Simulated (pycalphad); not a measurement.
Source of the numbers: pycalphad with the COST 507 light-alloy database (1999); pressure 1 atm. The database dates from 1999; later assessments differ in places, in temperatures and in the compounds included. Diffusion is slow at the low end, where real alloys seldom reach equilibrium.

Mg-0.4025Zn (wt.%): equilibrium cooling sequence

| T (°C) | phases above | phases below |
|---|---|---|
| 648.7 | LIQUID | HCP_A3 + LIQUID |
| 634.6 | HCP_A3 + LIQUID | HCP_A3 |

Changes were sought between steps of 25 K, so a narrower field can be missed.

HCP_A3 is hcp.
